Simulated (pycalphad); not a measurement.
**Effect of Al content in Ti-Al**

CALPHAD calculation (pycalphad, COST 507 light-alloy database (1999)), 1 atm. These are 1990s assessments: newer ones move some temperatures and phases. Phase fractions are per mole of atoms. Diffusion is slow at the low end, where real alloys seldom reach equilibrium.

```csv
alloy,liquidus (K),first solid,solidus (K),phases at 1025 K
Ti-7.692Al (wt.%),1981,BCC_A2,1979,HCP_A3 1.00
Ti-26.18Al (wt.%),1921,BCC_A2,1877,"ALM_D019 0.83, ALTI 0.17"
Ti-37.44Al (wt.%),1770,HCP_A3,1717,ALTI 1.00
Ti-65.68Al (wt.%),1638,AL3M_D022,938,"AL3M_D022 0.91, LIQUID 0.09"
```

Database names, with the compositions (at.%) that they take in these runs: ALM_D019: Ti 61-79 Al 21-39; ALTI: Al 49-54 Ti 46-51; AL3M_D022: Al 74 Ti 25. BCC_A2 is bcc; HCP_A3 is hcp.
